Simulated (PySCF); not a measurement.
Job for PySCF: R-HF/3-21G on C5H8 (SMILES C=CC(=C)C).

```python
from pyscf import gto, scf, dft, mp
from pyscf.data.elements import chemcore

mol = gto.M(
    atom='''
    C     1.98306104    0.02899763    0.23947240
    C     0.85693131   -0.66722343    0.40055380
    C    -0.48656101   -0.22098242    0.03471884
    C    -1.53508051   -1.02294176    0.25238378
    C    -0.65029949    1.13970150   -0.58120573
    H     2.93941908   -0.37800060    0.53906833
    H     1.99195160    1.02105839   -0.19299259
    H     0.91274543   -1.65837732    0.84083744
    H    -1.41064456   -2.00269469    0.69670078
    H    -2.54278400   -0.72461686   -0.00601803
    H    -0.07947544    1.22073223   -1.50962445
    H    -1.69651075    1.34415313   -0.80359557
    H    -0.28275270    1.92019424    0.08970102
    ''',
    basis='3-21g',
    charge=0, spin=0, verbose=3, max_memory=1800)
mf = scf.RHF(mol)
mf.conv_tol = 1e-8
mf.max_cycle = 100
mf.kernel()
if not mf.converged:
    mf = mf.newton().run(mf.mo_coeff, mf.mo_occ)
```

Program output:

```
converged SCF energy = -192.879582834459
```

Self-consistency was reached.

Cost: around 0.3 core-seconds (rough).
